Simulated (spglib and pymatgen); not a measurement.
Space group P6₃/mmc (No. 194); a = b = 5.492 Å, c = 4.406 Å, α = β = 90.00°, γ = 120.00°

```tsv
atom	site	symmetry	x	y	z
Tc	6h	mm2	0.1669	0.3339	0.2500
Re	2d	-6m2	0.6667	0.3333	0.2500
```

In the conventional cell, repeated periodically, the Re atom at (0.6667, 0.3333, 0.2500) of the first cell is replaced by Sc; no atom relaxes.

What space group results, and how do the sites split?

Hexagonal, point group -6m2 (order 12, from 24), Pearson symbol hP8. Geometry alone; nothing is said of energy. Sites in one of the equivalent settings:

Space group P-6m2 (No. 187); a = b = 5.4918 Å, c = 4.4055 Å, α = β = 90.00°, γ = 120.00°

| atom | site | symmetry | x | y | z |
|---|---|---|---|---|---|
| Tc | 3k | mm2 | 0.3339 | 0.1669 | 0.5000 |
| Tc | 3j | mm2 | 0.1669 | 0.3339 | 0.0000 |
| Sc | 1e | -6m2 | 0.6667 | 0.3333 | 0.0000 |
| Re | 1d | -6m2 | 0.3333 | 0.6667 | 0.5000 |

The structure is the DFT-relaxed one (GGA, GGA+U or r2SCAN) of Materials Project entry mp-974492. Worked out with spglib and pymatgen to 0.01 Å.
